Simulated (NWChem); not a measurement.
```json
[
 {"": "A", "SMILES": "C=CC[SiH2]F", "formula": "C3H7FSi", "geometry optimised at": "PBE0/def2-SVP"},
 {"": "B", "SMILES": "F[SiH](F)[GeH3]", "formula": "GeSiH4F2", "geometry optimised at": "PBE-D3(BJ)/def2-SVP"},
 {"": "C", "SMILES": "[SeH][Si](O)(O)F", "formula": "SiH3SeO2F", "geometry optimised at": "B3LYP/6-31G* (spherical d)"},
 {"": "D", "SMILES": "C[Si@@H](F)N", "formula": "CH6FNSi", "geometry optimised at": "PBE0/def2-SVP"}
]
```

Question: Rank by dipole moment, lowest first, as NWChem gives it at PBE/STO-3G. Flexible species stand in one conformer each, which need not be the lowest.

Answer: A (0.15 D), B (0.48 D), D (0.80 D), C (2.53 D)
